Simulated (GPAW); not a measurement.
## wurtzite (GaN)₁₋ₓ(InN)ₓ at x = 0.125: the N K absorption edge

Aim: the N K edge in wurtzite (GaN)₁₋ₓ(InN)ₓ at x = 0.125, one member of a composition series.

Main program and level: GPAW 26.7.0; X-ray absorption from dipole matrix elements to empty bands, plane-wave PAW LDA.

### Step 1. The structure

The cell holds 16 atoms: 7 Ga, 8 N and 1 In. Cell: a = 6.467 Å, b = 5.601 Å, c = 5.250 Å, α = 90.0°, β = 90.0°, γ = 90.0°. 16-atom wurtzite cell, 1 of 8 Ga sites taken by In at random, lattice constants typed for the ends and interpolated (Vegard).

Coordinates:

```xyz
16
Lattice="6.4670 0.0000 0.0000 0.0000 5.6006 0.0000 0.0000 0.0000 5.2497" Properties=species:S:1:pos:R:3 pbc="T T T"
Ga    6.4566    0.0170    0.0160
N     0.0090    1.8479    0.6548
Ga    6.4568    1.8525    2.6386
N     6.4640    5.5916    3.2775
In    1.6052    2.7971    0.0028
N     1.6142    4.6846    0.6451
Ga    1.6189    4.6747    2.6204
N     1.6112    2.8083    3.2674
Ga    3.2533    0.0068    5.2397
N     3.2462    1.8782    0.6619
Ga    3.2270    1.8554    2.6295
N     3.2446    5.5995    3.2780
Ga    4.8544    2.7813    5.2465
N     4.8334    4.6612    0.6333
Ga    4.8504    4.6611    2.6297
N     4.8412    2.7954    3.2742
```

### Step 2. Relaxation

The cell was built by hand, so its atoms are relaxed first: near-edge features follow bond lengths closely.

relax.py reads:

```python
import numpy as np
from ase import Atoms
from ase.parallel import parprint, paropen
from gpaw import GPAW, PW, FermiDirac, Mixer, MixerDif, setup_paths
from ase.optimize import BFGS

atoms = Atoms('GaNGaNInNGaNGaNGaNGaNGaN',
    cell=[[6.467, 0, 0],
     [0, 5.600586, 0],
     [0, 0, 5.24975]],
    scaled_positions=[[0.998386, 0.003031, 0.003054],
     [0.001384, 0.329942, 0.124733],
     [0.998425, 0.330774, 0.50261],
     [0.999531, 0.998394, 0.624319],
     [0.24822, 0.499425, 0.000534],
     [0.249601, 0.836454, 0.122885],
     [0.250326, 0.834685, 0.499149],
     [0.249135, 0.50143, 0.622401],
     [0.503059, 0.001223, 0.998093],
     [0.501962, 0.335349, 0.126091],
     [0.498995, 0.33128, 0.500879],
     [0.501723, 0.999799, 0.624414],
     [0.750634, 0.496602, 0.99938],
     [0.747402, 0.832268, 0.120638],
     [0.750028, 0.832254, 0.500928],
     [0.748608, 0.499133, 0.623691]],
    pbc=True)
atoms.calc = GPAW(legacy_gpaw=True, mode=PW(500, force_complex_dtype=True), xc='LDA', setups={},
    kpts={'size': (3, 3, 3), 'gamma': True}, occupations=FermiDirac(0.08),
    charge=0, mixer=Mixer(0.1, 5, 50), maxiter=150,
    convergence={'density': 0.0001, 'eigenstates': 1e-6}, txt='relax.txt')
steps = []
opt = BFGS(atoms, logfile='-')
opt.attach(lambda: steps.append([atoms.get_potential_energy(), float(np.linalg.norm(atoms.get_forces(), axis=1).max())]))
done = opt.run(fmax=0.05, steps=30)
out = dict(done=bool(done), steps=steps, frac=atoms.get_scaled_positions().tolist())
import json
with paropen('out.json', 'w') as f:
    json.dump(out, f)
```

On the command line:

```sh
$ OMP_NUM_THREADS=1 mpirun -n 4 gpaw python relax.py
```

Numbers of over 12 decimals in the logs are rounded to 6 here.

What it wrote:

```text
Input parameters:
  convergence: {density: 0.0001,
                eigenstates: 1e-06}
  kpts: {gamma: True,
         size: (3, 3, 3)}
  maxiter: 150
  mixer: {backend: pulay,
          beta: 0.1,
          method: separate,
          nmaxold: 5,
          weight: 50}
  mode: {ecut: 500.0,
         force_complex_dtype: True,
         name: pw}
  occupations: {fixmagmom: False,
                name: fermi-dirac,
[...]
Forces in eV/Ang:
[...]
14 Ga   -0.00008   -0.00587    0.02808
 15 N     0.00547   -0.03351    0.00341
Step     Time          Energy          fmax
BFGS:    0 02:02:37     -104.029723        2.903634
BFGS:    1 02:02:49     -104.376495        1.752851
BFGS:    2 02:03:00     -104.624026        0.405984
BFGS:    3 02:03:09     -104.646021        0.308925
[...]
BFGS:    7 02:03:42     -104.661621        0.052364
BFGS:    8 02:03:49     -104.661972        0.041201
[key lines of the parts left out:]
Converged after 6 iterations.
Dipole moment: (8.734090, 6.224963, -5.752498) |e|*Ang
Free energy:   -104.661972
Fermi level: 6.98606
```

The job ended after 98 s (4 MPI ranks of Intel Xeon Platinum 8488C (Sapphire Rapids), shared host; peak memory 0.3 GiB; 6.5 min of CPU time).

In 8 steps the energy fell by 632 meV (energies extrapolated to zero smearing) and the largest force to 0.041 eV/Å. Atom 8 (N; the text counts from 1, the script from 0) is among those that moved most, by 0.14 Å.

### Step 3. Ground state of the crystal

The ground state comes first: it tells whether the system has a gap, which decides how the excited electron is treated.

scf.py reads:

```python
import numpy as np
from ase import Atoms
from ase.parallel import parprint, paropen
from gpaw import GPAW, PW, FermiDirac, Mixer, MixerDif, setup_paths
from gpaw.test import gen
setup_paths.insert(0, '.')
gen('N', name='nch1s', xcname='LDA', corehole=(1, 0, 0), write_xml=True)
from gpaw.mpi import world
world.barrier()

atoms = Atoms('GaNGaNInNGaNGaNGaNGaNGaN',
    cell=[[6.467, 0, 0],
     [0, 5.600586, 0],
     [0, 0, 5.24975]],
    scaled_positions=[[0.9945167, 0.9997554, 0.001355],
     [0.9847167, 0.3237138, 0.1297422],
     [0.9947975, 0.329849, 0.5006572],
     [0.9980262, 0.9984484, 0.6264015],
     [0.2498358, 0.5007058, 0.0022702],
     [0.2501018, 0.8581405, 0.1281781],
     [0.2499707, 0.840042, 0.5002009],
     [0.2495884, 0.4999549, 0.5960809],
     [0.5054391, 0.0000879, 0.0008586],
     [0.5151621, 0.3240294, 0.1295002],
     [0.5043017, 0.330121, 0.5002817],
     [0.5018841, 0.9987726, 0.6260657],
     [0.7500214, 0.499337, 0.0007362],
     [0.7497462, 0.8280279, 0.1255846],
     [0.7498882, 0.8314868, 0.5005781],
     [0.7495231, 0.5010821, 0.6266305]],
    pbc=True)
atoms.calc = calc = GPAW(legacy_gpaw=True, mode=PW(500, force_complex_dtype=True), xc='LDA', setups={1: 'nch1s'},
    kpts={'size': (3, 4, 4), 'gamma': True}, occupations=FermiDirac(0.05),
    charge=0, mixer=Mixer(0.1, 5, 50), maxiter=150,
    convergence={'density': 0.0001, 'eigenstates': 1e-6}, txt='scf.txt')
energy = atoms.get_potential_energy() + calc.get_reference_energy()
ef = calc.get_fermi_level()
out = dict(energy=energy, fermi=ef, forces=atoms.get_forces().tolist())
parprint(f'all-electron energy {energy:.4f} eV, Fermi level {ef:.4f} eV')
ev = np.array([[calc.get_eigenvalues(k, s) for k in range(len(calc.get_ibz_k_points()))] for s in range(calc.get_number_of_spins())])
out['homo'], out['lumo'], out['counts'] = ev[ev < ef].max(), ev[ev > ef].min(), sorted(set((ev < ef).sum((0, 2)).tolist()))
out['filled'] = (ev[:, 0] < ef).sum(1).tolist()
import json
with paropen('out.json', 'w') as f:
    json.dump(out, f)
```

On the command line:

```sh
$ OMP_NUM_THREADS=1 mpirun -n 4 gpaw python scf.py
```

What it wrote:

```text
Input parameters:
  convergence: {density: 0.0001,
                eigenstates: 1e-06}
  kpts: {gamma: True,
         size: (3, 4, 4)}
  maxiter: 150
  mixer: {backend: pulay,
          beta: 0.1,
          method: separate,
          nmaxold: 5,
          weight: 50}
  mode: {ecut: 500.0,
         force_complex_dtype: True,
         name: pw}
  occupations: {fixmagmom: False,
                name: fermi-dirac,
                width: 0.05}
  setups: {1: nch1s}

Initialize ...

[... PAW data sets ...]

Reference energy: -541257.678690  # eV

Spin-paired calculation

[... convergence settings ...]
Symmetries present (total): 1
  [... symmetry matrices ...]

48 k-points: 3 x 4 x 4 Monkhorst-Pack grid + [0.000000,1/8,1/8]
26 k-points in the irreducible part of the Brillouin zone
       k-points in crystal coordinates                weights
   0:     0.00000000    0.00000000    0.00000000          1/48
   1:     0.00000000    0.00000000    0.25000000          2/48
   2:     0.00000000    0.00000000    0.50000000          1/48
   3:     0.00000000    0.25000000   -0.25000000          2/48
   4:     0.00000000    0.25000000    0.00000000          2/48
   5:     0.00000000    0.25000000    0.25000000          2/48
   6:     0.00000000    0.25000000    0.50000000          2/48
   7:     0.00000000    0.50000000    0.00000000          1/48
   8:     0.00000000    0.50000000    0.25000000          2/48
   9:     0.00000000    0.50000000    0.50000000          1/48
          ...
  25:     0.33333333    0.50000000    0.50000000          2/48

Wave functions: Plane wave expansion
  Cutoff energy: 500.000 eV
  Number of coefficients (min, max): 4780, 4860
  Pulay-stress correction: 0.000000 eV/Ang^3 (de/decut=0.000000)
  Using FFTW library
  Wavefunction extrapolation:
    Improved wavefunction reuse through dual PAW basis

Occupation numbers: Fermi-Dirac:
  width: 0.0500  # eV

Eigensolver
   Davidson(niter=2)

Densities:
  Coarse grid: 35*30*28 grid
  Fine grid: 70*60*56 grid
  Total Charge: 0.000000

Density mixing:
  Method: separate
  Backend: pulay
  Linear mixing parameter: 0.1
  old densities: 5
  Width of damping distribution: 1.1
  Damping of long wavelength oscillations: 50

[... Hamiltonian set-up ...]
Number of atoms: 16
Number of atomic orbitals: 69
Number of bands in calculation: 49
Number of valence electrons: 74
Bands to converge: occupied

... initialized

Initializing position-dependent things.

Density initialized from atomic densities
Creating initial wave functions:
  49 bands from LCAO basis set

Positions:
   0 Ga     6.431539    5.599216    0.007113    ( 0.0000,  0.0000,  0.0000)
   1 N      6.368163    1.812987    0.681114    ( 0.0000,  0.0000,  0.0000)
   2 Ga     6.433355    1.847348    2.628325    ( 0.0000,  0.0000,  0.0000)
   3 N      6.454235    5.591896    3.288451    ( 0.0000,  0.0000,  0.0000)
   4 In     1.615688    2.804246    0.011918    ( 0.0000,  0.0000,  0.0000)
   5 N      1.617408    4.806090    0.672903    ( 0.0000,  0.0000,  0.0000)
   6 Ga     1.616561    4.704727    2.625930    ( 0.0000,  0.0000,  0.0000)
[...]
13 N      4.848609    4.637441    0.659288    ( 0.0000,  0.0000,  0.0000)
  14 Ga     4.849527    4.656813    2.627910    ( 0.0000,  0.0000,  0.0000)
  15 N      4.847166    2.806353    3.289653    ( 0.0000,  0.0000,  0.0000)

Unit cell:
           periodic     x           y           z      points  spacing
  1. axis:    yes    6.467000    0.000000    0.000000    35     0.1848
  2. axis:    yes    0.000000    5.600586    0.000000    30     0.1867
  3. axis:    yes    0.000000    0.000000    5.249750    28     0.1875

  Lengths:   6.467000   5.600586   5.249750
  Angles:   90.000000  90.000000  90.000000

Effective grid spacing dv^(1/3) = 0.1863

iter:   1  -117.697701
iter:   2  -111.312049   -1.06  -0.63
iter:   3  -104.948042   -0.33  -0.74
iter:   4  -104.886384   -1.30  -1.19
iter:   5  -104.678854   -2.17  -1.54
iter:   6  -104.673627   -3.32  -2.45
iter:   7  -104.673323c  -3.93  -2.64
iter:   8  -104.677226c  -3.31  -2.72
iter:   9  -104.674191c  -3.24  -2.61
iter:  10  -104.672950c  -4.55  -2.85
iter:  11  -104.672823c  -4.91  -3.29
iter:  12  -104.672842c  -5.18  -3.54
iter:  13  -104.672772c  -5.31  -3.52
iter:  14  -104.672772c  -6.79c -4.23c

Converged after 14 iterations.

Dipole moment: (8.734537, 6.226063, -5.756726) |e|*Ang

Energy contributions relative to reference atoms: (reference = -541257.678690)

Kinetic:       +224.110904
Potential:     -191.875859
External:        +0.000000
XC:            -136.804184
Entropy (-ST):   -0.000000
Local:           -0.103633
SIC:             +0.000000
--------------------------
Free energy:   -104.672772
Extrapolated:  -104.672772

Showing only first 2 kpts
 Kpt  Band  Eigenvalues  Occupancy
  0    35      6.16648    2.00000
  0    36      6.21569    2.00000
  0    37      7.68841    0.00000
  0    38     10.04196    0.00000

  1    35      6.00742    2.00000
  1    36      6.06248    2.00000
  1    37      8.90924    0.00000
  1    38     10.08135    0.00000

Fermi level: 6.96650

Gap: 1.473 eV
Transition (v -> c):
  (s=0, k=0, n=36, [0.00, 0.00, 0.00]) -> (s=0, k=0, n=37, [0.00, 0.00, 0.00])
No difference between direct/indirect transitions

Forces in eV/Ang:
  0 Ga   -0.00182   -0.00379   -0.00018
  1 N     0.00168    0.01063    0.00649
  2 Ga    0.01793    0.01866   -0.00501
  3 N     0.01950    0.01709    0.00299
  4 In    0.00382    0.02479   -0.04084
  5 N     0.00037    0.00777    0.00981
  6 Ga   -0.00244    0.00268    0.00322
[...]
13 N     0.01028   -0.01019    0.00838
 14 Ga    0.00017   -0.00471    0.02987
 15 N     0.00598   -0.03528    0.00220
Scalar-relativistic atomic LDA calculation for N (Nitrogen, Z=7)
Core hole in 1s state (1s occupation: 2.0)
300 radial gridpoints.
|------------------------------------------------|
|------------------------------------------------|
[... the atom generator's iteration count ...]

Energy contributions:
-------------------------
Kinetic:      +53.816217
XC:            -6.142385
Potential:   -101.727472
-------------------------
Total:        -54.053639

state      eigenvalue         ekin         rmax
-----------------------------------------------
1s^2.0 :   -14.019608    21.782698        0.149
2s^2.0 :    -0.676924     2.368146        1.016
2p^3.0 :    -0.265967     1.838177        0.965
-----------------------------------------------
(units: Bohr and Hartree)

Generating PAW setup
Kinetic energy of the core from tauc = 43.592016
Cutoffs:
rc(s)=1.140
rc(p)=1.000
rc(d)=1.090
rc(vbar)=1.120
rc(comp)=1.090
rc(nct)=1.140

Kinetic energy of the core states: 43.565395
Charge: 0.0
Core electrons: 2.0
Valence electrons: 5.0
Pseudo-core charge: 0.013034
Shape function alpha=8.417
Pseudo-electron charge 5.012684
state    eigenvalue         norm
--------------------------------
2s(2) :    -0.676924     1.071713
*s    :     0.323076
2p(3) :    -0.265967     0.952074
*p    :     0.734033
*d    :     0.000000
--------------------------------

Diagonalizing with gridspacing h=0.050

state   all-electron     PAW
-------------------------------
2s:      -0.676924    -0.677975
2p:      -0.265967    -0.268121
*d:                    0.048644
*f:                    0.076426
-------------------------------
all-electron energy -541362.3515 eV, Fermi level 6.9665 eV
```

The job ended after 33 s (4 MPI ranks; peak memory 0.31 GiB; 2.2 min of CPU time).

The mesh shows a gap of 1.47 eV. The excited electron is kept all the same, so that all members of the series, with or without a gap, are treated alike.

### Step 4. Reference energy of the cell

The photon energy needs a difference of total energies, so the cell and mesh of the coming hole run are first run without a hole.

Edit scf.py of step 3 so:

```diff
@@ -32,3 +32,3 @@
 atoms.calc = calc = GPAW(legacy_gpaw=True, mode=PW(500, force_complex_dtype=True), xc='LDA', setups={1: 'nch1s'},
-    kpts={'size': (3, 4, 4), 'gamma': True}, occupations=FermiDirac(0.05),
+    kpts={'size': (3, 3, 3), 'gamma': True}, occupations=FermiDirac(0.02),
     charge=0, mixer=Mixer(0.1, 5, 50), maxiter=150,
```

What it wrote:

```text
Input parameters:
  convergence: {density: 0.0001,
                eigenstates: 1e-06}
  kpts: {gamma: True,
         size: (3, 3, 3)}
  maxiter: 150
  mixer: {backend: pulay,
          beta: 0.1,
          method: separate,
          nmaxold: 5,
          weight: 50}
  mode: {ecut: 500.0,
         force_complex_dtype: True,
         name: pw}
  occupations: {fixmagmom: False,
                name: fermi-dirac,
[...]
2s(2) :    -0.676924     1.071713
*s    :     0.323076
2p(3) :    -0.265967     0.952074
*p    :     0.734033
*d    :     0.000000
--------------------------------

Diagonalizing with gridspacing h=0.050

state   all-electron     PAW
-------------------------------
2s:      -0.676924    -0.677975
2p:      -0.265967    -0.268121
*d:                    0.048644
*f:                    0.076426
-------------------------------
all-electron energy -541362.3407 eV, Fermi level 6.8129 eV
[key lines of the parts left out:]
Converged after 14 iterations.
Dipole moment: (8.733664, 6.224830, -5.752223) |e|*Ang
Free energy:   -104.661969
Fermi level: 6.81289
```

Run time: 23 s. Hardware: 4 MPI ranks; peak memory 0.28 GiB; 90 s of CPU time.

Reference energy: -541362.341 eV with the cores included.

[end of part 1 of 3]

[Banner, clock and machine lines of the logs are left out without a mark of their own.]

[Logs are printed without paths, hosts, clocks, repeated set-up lines and the standing remarks that a program may print on its own settings, such as how far it seeks lower states.]

[Hosts, paths, dates, database ids (printed as entryN), source tags and the programs' standing remarks are cut or masked in the printed files.]

[Lists of maxima count a maximum above −3 eV only where it reaches 4 % of the highest in the window and stands out from its surroundings by 2 % of it (1.5 % where it reaches 55 %); shoulders and weaker maxima are passed over, and of the rest the first, up to two pre-edge ones and the few strongest are named.]
